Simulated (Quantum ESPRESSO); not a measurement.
**Quick settings and what they miss: SrPd (P1, 4 atoms in the cell)**

Self-consistent single point.

```yaml
crystal:
  lattice:
    - [2.12616, -5.66969, 0.00000]
    - [2.12616, 5.66969, 0.00000]
    - [0.00000, 0.00000, 4.52184]
  atoms:
    - { symbol: Sr, position: [0.86860, 0.14281, 0.75281] }
    - { symbol: Sr, position: [0.14168, 0.86317, 0.24215] }
    - { symbol: Pd, position: [0.56111, 0.42167, 0.75551] }
    - { symbol: Pd, position: [0.42861, 0.57235, 0.24954] }
```

Method: PBEsol, PSlibrary PAW (PBE) pseudopotentials (plane waves; Quantum ESPRESSO).

Base settings: ecutwfc = 45 Ry; ecutrho = 540 Ry; occupations = smearing; smearing = fd; degauss = 0.0073499 Ry; input_dft = pbesol; potentials = {Sr: Sr.pbe-spn-kjpaw_psl.1.0.0.UPF, Pd: Pd.pbe-n-kjpaw_psl.1.0.0.UPF}; K_POINTS = automatic 6 6 5 1 1 1; conv_thr = 1e-10 Ry; mixing_beta = 0.7.

Tight run (finer mesh or higher cutoff; not a proven limit): ecutwfc: 45 Ry → 63 Ry; ecutrho: 540 Ry → 756 Ry; conv_thr: 1e-10 Ry → 7.3e-11 Ry; K_POINTS: automatic 6 6 5 1 1 1 → automatic 9 9 7 1 1 1. It gave Fermi level (on the code's own zero) 8.76 eV; pressure -1.80 GPa; largest force (vector length) 0.203 eV/Å.

Quick runs, as changes from the base:
- A: the base itself
- B: ecutwfc: 45 Ry → 31 Ry; ecutrho: 540 Ry → 372 Ry; smearing: fd → gauss; degauss: 0.0073499 Ry → 0.0147 Ry; input_dft: pbesol → default; conv_thr: 1e-10 Ry → 7.3e-05 Ry; pseudopotentials: {Sr: Sr.pbe-spn-kjpaw_psl.1.0.0.UPF, Pd: Pd.pbe-n-kjpaw_psl.1.0.0.UPF} → {Sr: Sr.pz-spn-kjpaw_psl.1.0.0.UPF, Pd: Pd.pz-n-kjpaw_psl.1.0.0.UPF}; K_POINTS: automatic 6 6 5 1 1 1 → automatic 4 4 4 1 1 1 [LDA (PZ)]
- C: ecutwfc: 45 Ry → 22 Ry; ecutrho: 540 Ry → 264 Ry; degauss: 0.0073499 Ry → 0.019992 Ry; K_POINTS: automatic 6 6 5 1 1 1 → automatic 4 4 4 1 1 1
- D: ecutwfc: 45 Ry → 36 Ry; ecutrho: 540 Ry → 432 Ry; smearing: fd → gauss; degauss: 0.0073499 Ry → 0.0147 Ry; K_POINTS: automatic 6 6 5 1 1 1 → automatic 6 6 6 1 1 1
- E: ecutwfc: 45 Ry → 22 Ry; ecutrho: 540 Ry → 264 Ry; degauss: 0.0073499 Ry → 0.036749 Ry; input_dft: pbesol → default; pseudopotentials: {Sr: Sr.pbe-spn-kjpaw_psl.1.0.0.UPF, Pd: Pd.pbe-n-kjpaw_psl.1.0.0.UPF} → {Sr: Sr.pz-spn-kjpaw_psl.1.0.0.UPF, Pd: Pd.pz-n-kjpaw_psl.1.0.0.UPF}; K_POINTS: automatic 6 6 5 1 1 1 → automatic 2 2 2 1 1 1 [LDA (PZ)]

Energies are extrapolated to zero smearing width, which holds to low order in the width alone (under cold and Methfessel-Paxton smearing the free energy itself is taken).

Dashes: energy of B, E, another energy zero; pressure of B, not trusted under this conv_thr with d or f elements; time of E, under 30 s.

† marks runs with another functional, U, potentials or spin treatment: their distance from the tight run is not a convergence error alone.

The count of work is k-points × plane waves × bands × iterations; it is no time. Core times come from one kind of shared machine and are given to one figure; runs under 30 s give none.

The starting cell comes from a database of computed structures (which also holds hypothetical and non-ambient phases and stackings), without a prior relaxation at this level. Its atoms were displaced at random from the sites of space group no. 63. Spin polarisation is off.

| run | energy less tight (meV/atom) | pressure less tight (GPa) | largest miss in a force vector (eV/Å) | count of work / tight | core time / tight (rough) |
|---|---|---|---|---|---|
| A | 11.3 | -0.31 | 0.017 | 0.19 | 0.3 |
| B† | – | – | 0.242 | 0.015 | 0.04 |
| C | 1171.6 | -39.42 | 0.041 | 0.023 | 0.03 |
| D | 33.0 | -0.26 | 0.009 | 0.16 | 0.2 |
| E† | – | -41.15 | 0.277 | 0.0029 | – |

Among the runs at the tight run's level, the energy misses run from 11.3 to 1171.6 meV/atom.

Left out of this page: 1 run of the series unsound by tests on forces, stress, charge or solver warnings.
